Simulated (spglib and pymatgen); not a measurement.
```cif
data_Cu3O8P2
_chemical_formula_sum 'Cu3 P2 O8'
_space_group_name_H-M_alt 'P-1'
_space_group_IT_number 2
_space_group_name_Hall '-P 1'
_cell_length_a 4.84286
_cell_length_b 5.31643
_cell_length_c 6.17030
_cell_angle_alpha 72.567
_cell_angle_beta 87.144
_cell_angle_gamma 68.743
loop_
_atom_site_label
_atom_site_type_symbol
_atom_site_symmetry_multiplicity
_atom_site_Wyckoff_symbol
_atom_site_fract_x
_atom_site_fract_y
_atom_site_fract_z
_atom_site_occupancy
Cu1 Cu 2 i 0.27191 0.21692 0.31944 1
Cu2 Cu 1 a 0.00000 0.00000 0.00000 1
P1 P 2 i 0.35934 0.34829 0.77938 1
O1 O 2 i 0.37617 0.14413 0.63798 1
O2 O 2 i 0.22847 0.22639 0.00559 1
O3 O 2 i 0.33190 0.65694 0.16951 1
O4 O 2 i 0.15490 0.64570 0.65590 1
```

Problem. Decompose the zone-centre vibrations into irreducible representations and say which are IR or Raman active.

Solution. Point group -1, 13 atoms in the primitive cell, 39 modes. Γ = 18Ag + 21Au. Acoustic: 3Au. IR active: 18Au. Raman active: 18Ag. Silent: none. (Labels as in phonopy's character tables, standard setting.)

Problem. State what symmetry allows for the dielectric, piezoelectric and elastic tensors.

Solution. 
```
Property                                                                                                                                            Result
------------------------  --------------------------------------------------------------------------------------------------------------------------------
Point group                                                                                                                                             -1
Centre of inversion                                                                                                                                    yes
Chiral (Sohncke) group                                                                                                                                  no
Spontaneous polarisation                                                                                                                         forbidden
Dielectric tensor                                                                                     6 independent; non-zero ε11, ε22, ε33, ε23, ε13, ε12
Piezoelectric tensor                                                                                                                              all zero
Elastic tensor            21 independent; non-zero C11, C12, C13, C14, C15, C16, C22, C23, C24, C25, C26, C33, C34, C35, C36, C44, C45, C46, C55, C56, C66
```

(Cartesian frame: a along x, b in the xy plane; Voigt indices.)

Structure: Materials Project mp-4093, relaxed with DFT. Worked out with spglib and pymatgen to 0.01 Å.
